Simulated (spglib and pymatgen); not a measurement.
Space group P6₃/mmc (No. 194); a = 7.499 Å, b = 7.499 Å, c = 7.828 Å, α = 90.00°, β = 90.00°, γ = 120.00°

```
atom  site  symmetry       x       y       z
----  ----  --------  ------  ------  ------
Mn      6h       mm2  0.1185  0.2371  0.2500
Al      2a      -3m.  0.0000  0.0000  0.0000
Al      6h       mm2  0.0870  0.5435  0.2500
Al     12k       .m.  0.4050  0.2025  0.0627
```

Question: Do the factor-group analysis of the Γ-point phonons.

Answer: Point group 6/mmm, 26 atoms in the primitive cell, 78 modes. Γ = 4A1g + 3A2g + 4B1g + B2g + 5E1g + 7E2g + A1u + 5A2u + 3B1u + 5B2u + 8E1u + 6E2u. Acoustic: A2u + E1u. IR active: 4A2u + 7E1u. Raman active: 4A1g + 5E1g + 7E2g. Silent: 3A2g + 4B1g + B2g + A1u + 3B1u + 5B2u + 6E2u. (Labels as in phonopy's character tables, standard setting.)

Structure: Materials Project mp-16511, relaxed with DFT. By spglib and pymatgen, symprec 0.01 Å.
